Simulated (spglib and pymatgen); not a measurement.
```yaml
crystal:
  lattice:
    - [4.50591, -5.09215, 0.00000]
    - [4.50591, 5.09215, 0.00000]
    - [0.00000, 0.00000, 9.06337]
  atoms:
    - { symbol: Ho, position: [0.87265, 0.12735, 0.75000] }
    - { symbol: Ho, position: [0.12735, 0.87265, 0.25000] }
    - { symbol: Al, position: [0.62352, 0.37648, 0.54981] }
    - { symbol: Al, position: [0.37648, 0.62352, 0.45019] }
    - { symbol: Al, position: [0.37648, 0.62352, 0.04981] }
    - { symbol: Al, position: [0.62352, 0.37648, 0.95019] }
    - { symbol: Al, position: [0.22642, 0.22642, 0.50000] }
    - { symbol: Al, position: [0.77358, 0.77358, 0.50000] }
    - { symbol: Al, position: [0.77358, 0.77358, 0.00000] }
    - { symbol: Al, position: [0.22642, 0.22642, 0.00000] }
    - { symbol: Al, position: [0.84267, 0.15733, 0.10034] }
    - { symbol: Al, position: [0.15733, 0.84267, 0.89966] }
    - { symbol: Al, position: [0.15733, 0.84267, 0.60034] }
    - { symbol: Al, position: [0.84267, 0.15733, 0.39966] }
    - { symbol: Al, position: [0.85964, 0.58874, 0.75000] }
    - { symbol: Al, position: [0.14036, 0.41126, 0.25000] }
    - { symbol: Al, position: [0.58874, 0.85964, 0.25000] }
    - { symbol: Al, position: [0.41126, 0.14036, 0.75000] }
    - { symbol: Al, position: [0.21919, 0.48065, 0.75000] }
    - { symbol: Al, position: [0.78081, 0.51935, 0.25000] }
    - { symbol: Al, position: [0.48065, 0.21919, 0.25000] }
    - { symbol: Al, position: [0.51935, 0.78081, 0.75000] }
    - { symbol: Ru, position: [0.00000, 0.50000, 0.50000] }
    - { symbol: Ru, position: [0.00000, 0.50000, 0.00000] }
    - { symbol: Ru, position: [0.50000, 0.00000, 0.50000] }
    - { symbol: Ru, position: [0.50000, 0.00000, 0.00000] }
```

### Question
Write the same structure as an XYZ file.

### Answer

```xyz
26
Lattice="4.5059 -5.0922 0.0000 4.5059 5.0922 0.0000 0.0000 0.0000 9.0634" Properties=species:S:1:pos:R:3 pbc="T T T"
Ho     4.5059    -3.7952     6.7975
Ho     4.5059     3.7952     2.2658
Al     4.5059    -1.2580     4.9831
Al     4.5059     1.2580     4.0802
Al     4.5059     1.2580     0.4514
Al     4.5059    -1.2580     8.6119
Al     2.0405     0.0000     4.5317
Al     6.9714     0.0000     4.5317
Al     6.9714     0.0000     0.0000
Al     2.0405     0.0000     0.0000
Al     4.5059    -3.4899     0.9094
Al     4.5059     3.4899     8.1540
Al     4.5059     3.4899     5.4411
Al     4.5059    -3.4899     3.6223
Al     6.5263    -1.3795     6.7975
Al     2.4855     1.3795     2.2658
Al     6.5263     1.3795     2.2658
Al     2.4855    -1.3795     6.7975
Al     3.1534     1.3314     6.7975
Al     5.8584    -1.3314     2.2658
Al     3.1534    -1.3314     2.2658
Al     5.8584     1.3314     6.7975
Ru     2.2530     2.5461     4.5317
Ru     2.2530     2.5461     0.0000
Ru     2.2530    -2.5461     4.5317
Ru     2.2530    -2.5461     0.0000
```

Coordinates from mp-1212388 of the Materials Project (computed, not measured). Analysis: spglib and pymatgen, 0.01 Å.
